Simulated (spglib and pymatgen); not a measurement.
Simulated powder pattern, Cu Kα1, λ = 1.54056 Å (kinematic, ideal powder, no thermal factors, no anomalous dispersion; the 14 strongest lines at most, above 1 %, up to 2θ = 90°):

| 2θ (°) | I/Imax (%) |
|---|---|
| 11.32 | 18 |
| 28.73 | 58 |
| 32.38 | 67 |
| 34.41 | 100 |
| 37.57 | 28 |
| 47.97 | 12 |
| 55.54 | 20 |
| 57.76 | 60 |
| 59.07 | 14 |
| 68.99 | 13 |
| 84.30 | 11 |
| 86.16 | 11 |
| 87.28 | 18 |
| 89.14 | 16 |

### Question
To which candidate does the pattern belong?
A. Tb6GaCo2, Immm (No. 71), a = 9.3014 Å, b = 9.6478 Å, c = 9.8925 Å, α = β = γ = 90.00°
B. Tb4MgCo, F-43m (No. 216), a = b = c = 13.5325 Å, α = β = γ = 90.00°
C. TbMg2Cu9, P6₃/mmc (No. 194), a = b = 4.9562 Å, c = 16.0541 Å, α = β = 90.00°, γ = 120.00°
D. TbGaCo4, P6/mmm (No. 191), a = b = 8.6692 Å, c = 3.9708 Å, α = β = 90.00°, γ = 120.00°

### Answer
B, Tb4MgCo, F-43m (No. 216), a = b = c = 13.5325 Å, α = β = γ = 90.00°

Other candidates: Tb6GaCo2, DFT-relaxed, Materials Project mp-1188624; TbGaCo4, DFT-relaxed, Materials Project mp-1208354; TbMg2Cu9, DFT-relaxed, Materials Project mp-542933.

The structure is the DFT-relaxed one (GGA, GGA+U or r2SCAN) of Materials Project entry mp-1208464. Analysis: spglib and pymatgen, 0.01 Å.
